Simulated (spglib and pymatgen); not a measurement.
## La5Al3Ni2 structure problem

```
La5Al3Ni2
1.0
    7.13303    -3.44257     0.00000
    7.13303     3.44257     0.00000
    0.00000     0.00000    10.42508
La Al Ni
10 6 4
Direct
  0.62526   0.62526   0.00000
  0.37474   0.37474   0.00000
  0.37474   0.37474   0.50000
  0.62526   0.62526   0.50000
  0.53851   0.02779   0.25000
  0.46149   0.97221   0.75000
  0.02779   0.53851   0.75000
  0.97221   0.46149   0.25000
  0.89387   0.10613   0.75000
  0.10613   0.89387   0.25000
  0.37907   0.62093   0.75000
  0.62093   0.37907   0.25000
  0.14597   0.14597   0.00000
  0.85403   0.85403   0.00000
  0.85403   0.85403   0.50000
  0.14597   0.14597   0.50000
  0.16999   0.83001   0.56084
  0.83001   0.16999   0.43916
  0.83001   0.16999   0.06084
  0.16999   0.83001   0.93916
```

Question: Compute the reciprocal basis b1, b2, b3 (a_i·b_j = 2π δ_ij).

Answer: rows in 1/Å:
```
 0.4404  -0.9126   0.0000
 0.4404   0.9126   0.0000
 0.0000   0.0000   0.6027
```

Zone volume 0.4845 Å⁻³.

Question: How many irreducible k-points remain of a Γ-centred 4×4×3 mesh, with time reversal?

Answer: 14 of 48.

Structure: Materials Project mp-569071, relaxed with DFT. By spglib and pymatgen, symprec 0.01 Å.
